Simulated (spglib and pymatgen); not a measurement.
```cif
data_As3F18Rb3
_chemical_formula_sum 'Rb3 As3 F18'
_space_group_name_H-M_alt 'R-3 :H'
_space_group_IT_number 148
_space_group_name_Hall '-R 3'
_cell_length_a 7.43492
_cell_length_b 7.43492
_cell_length_c 7.42764
_cell_angle_alpha 90.000
_cell_angle_beta 90.000
_cell_angle_gamma 120.000
loop_
_atom_site_label
_atom_site_type_symbol
_atom_site_symmetry_multiplicity
_atom_site_Wyckoff_symbol
_atom_site_fract_x
_atom_site_fract_y
_atom_site_fract_z
_atom_site_occupancy
Rb1 Rb 3 b 0.00000 0.00000 0.50000 1
As1 As 3 a 0.00000 0.00000 0.00000 1
F1 F 18 f 0.15100 0.21441 0.13699 1
```

With the formal charges Rb +1, As +5, F -1, give the electrostatic site potentials and the Ewald energy per formula unit.

Ewald energy -171.41 eV per RbAsF6 (-16538 kJ/mol). Potentials: Rb (3b) -10.54 V, As (3a) -47.79 V, F (18f) 15.55 V (zero of potential: the cell average). This is the point-charge term alone, without repulsion, polarisation or covalency.

The structure is the DFT-relaxed one (GGA, GGA+U or r2SCAN) of Materials Project entry mp-9819. Worked out with spglib and pymatgen to 0.01 Å.
